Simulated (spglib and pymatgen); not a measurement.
# EuRh$_{2}$ in Fd-3m

Space group Fd-3m, origin choice 1 (No. 227); a = b = c = 7.612 Å, α = β = γ = 90.00°

```tsv
atom	site	symmetry	x	y	z
Eu	8a	-43m	0.0000	0.0000	0.0000
Rh	16d	.-3m	0.6250	0.6250	0.6250
```

All Eu atoms are moved by 0.15 Å along [100], the rest is kept.

### Question
Which space group has the crystal after this change?

### Answer
Tetragonal, point group 4mm (order 8, from 48), Pearson symbol tI12. (No energy is implied.) Sites in one of the equivalent settings:

Space group I4₁md (No. 109); a = 5.3824 Å, b = 5.3824 Å, c = 7.6118 Å, α = 90.00°, β = 90.00°, γ = 90.00°

| atom | site | symmetry | x | y | z |
|---|---|---|---|---|---|
| Eu | 4a | 2mm. | 0.0000 | 0.0000 | 0.7697 |
| Rh | 8b | .m. | 0.2500 | 0.0000 | 0.1250 |

Coordinates from mp-623827 of the Materials Project (computed, not measured). Analysis: spglib and pymatgen, 0.01 Å.
